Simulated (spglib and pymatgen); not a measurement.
Space group P2/m (No. 10); a = 4.889 Å, b = 2.848 Å, c = 7.051 Å, α = 90.00°, β = 104.05°, γ = 90.00°

| atom | site | symmetry | x | y | z |
|---|---|---|---|---|---|
| Nb | 2m | m | 0.2555 | 0.0000 | 0.6652 |
| Nb | 1a | 2/m | 0.0000 | 0.0000 | 0.0000 |
| Rh | 1e | 2/m | 0.5000 | 0.5000 | 0.0000 |
| Rh | 2n | m | 0.2563 | 0.5000 | 0.3325 |

### Question
List all atoms of the conventional cell.

### Answer
6 atoms, in fractional coordinates:

```tsv
atom	x	y	z
Nb	0.2555	0.0000	0.6652
Nb	0.7445	0.0000	0.3348
Nb	0.0000	0.0000	0.0000
Rh	0.5000	0.5000	0.0000
Rh	0.2563	0.5000	0.3325
Rh	0.7437	0.5000	0.6675
```

Coordinates from mp-567345 of the Materials Project (computed, not measured). (spglib and pymatgen; tolerance 0.01 Å.)
